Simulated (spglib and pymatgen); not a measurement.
Simulated powder pattern, Cu Kα1, λ = 1.54056 Å (kinematic, ideal powder, no thermal factors, no anomalous dispersion; the 14 strongest lines at most, above 1 %, up to 2θ = 90°):

```csv
2θ (°),I/Imax (%)
17.20,16
18.02,5.6
22.15,100
25.70,12
27.01,20
30.24,4.3
30.78,9.3
31.57,6.2
32.95,12
34.81,19
37.73,4.0
43.25,4.0
47.23,4.5
56.50,4.7
```

Q: To which candidate does the pattern belong?
A. LiCrP2O7, C2 (No. 5), a = 6.5412 Å, b = 8.1413 Å, c = 4.5038 Å, α = γ = 90.00°, β = 103.51°
B. LiPH2O4, Pna2₁ (No. 33), a = 6.3938 Å, b = 7.7020 Å, c = 6.9261 Å, α = β = γ = 90.00°
C. LiVPO5, Pnma (No. 62), a = 7.5540 Å, b = 6.3679 Å, c = 7.2944 Å, α = β = γ = 90.00°
D. LiCoP2O7, C2 (No. 5), a = 6.5188 Å, b = 8.1981 Å, c = 4.5269 Å, α = γ = 90.00°, β = 103.51°

A: B, LiPH2O4, Pna2₁ (No. 33), a = 6.3938 Å, b = 7.7020 Å, c = 6.9261 Å, α = β = γ = 90.00°

Other candidates: LiCoP2O7, DFT-relaxed, Materials Project mp-27043; LiCrP2O7, DFT-relaxed, Materials Project mp-27035; LiVPO5, DFT-relaxed, Materials Project mp-26963.

Structure: Materials Project mp-24610, relaxed with DFT. By spglib and pymatgen, symprec 0.01 Å.
